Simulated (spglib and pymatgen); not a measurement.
Simulated powder pattern, Co Kα, λ = 1.79026 Å (kinematic, ideal powder, no thermal factors, no anomalous dispersion; the 14 strongest lines at most, above 1 %, up to 2θ = 90°):

```json
[
 {"2θ (°)": "16.20", "I/Imax (%)": "100"},
 {"2θ (°)": "31.30", "I/Imax (%)": "91"},
 {"2θ (°)": "32.73", "I/Imax (%)": "32"},
 {"2θ (°)": "37.97", "I/Imax (%)": "80"},
 {"2θ (°)": "41.53", "I/Imax (%)": "25"},
 {"2θ (°)": "50.00", "I/Imax (%)": "39"},
 {"2θ (°)": "54.78", "I/Imax (%)": "69"},
 {"2θ (°)": "57.52", "I/Imax (%)": "26"},
 {"2θ (°)": "64.46", "I/Imax (%)": "13"},
 {"2θ (°)": "65.30", "I/Imax (%)": "18"},
 {"2θ (°)": "68.59", "I/Imax (%)": "19"},
 {"2θ (°)": "71.02", "I/Imax (%)": "14"},
 {"2θ (°)": "77.32", "I/Imax (%)": "22"},
 {"2θ (°)": "89.55", "I/Imax (%)": "14"}
]
```

Task: Which structure gives this pattern?
A. Tm2TeS2, Immm (No. 71), a = 4.1196 Å, b = 5.2719 Å, c = 13.2488 Å, α = β = γ = 90.00°
B. TmMgGa, P-62m (No. 189), a = b = 7.1552 Å, c = 4.3732 Å, α = β = 90.00°, γ = 120.00°
C. Tm2SO2, P-3m1 (No. 164), a = b = 3.7139 Å, c = 6.4925 Å, α = β = 90.00°, γ = 120.00°
D. Tm2MgS4, Fd-3m, origin choice 1 (No. 227), a = b = c = 11.0062 Å, α = β = γ = 90.00°

Result: D, Tm2MgS4, Fd-3m, origin choice 1 (No. 227), a = b = c = 11.0062 Å, α = β = γ = 90.00°

Other candidates: Tm2SO2, DFT-relaxed, Materials Project mp-3556; TmMgGa, DFT-relaxed, Materials Project mp-11156; Tm2TeS2, DFT-relaxed, Materials Project mp-1216554.

Structure: Materials Project mp-1232279, relaxed with DFT. Analysis: spglib and pymatgen, 0.01 Å.
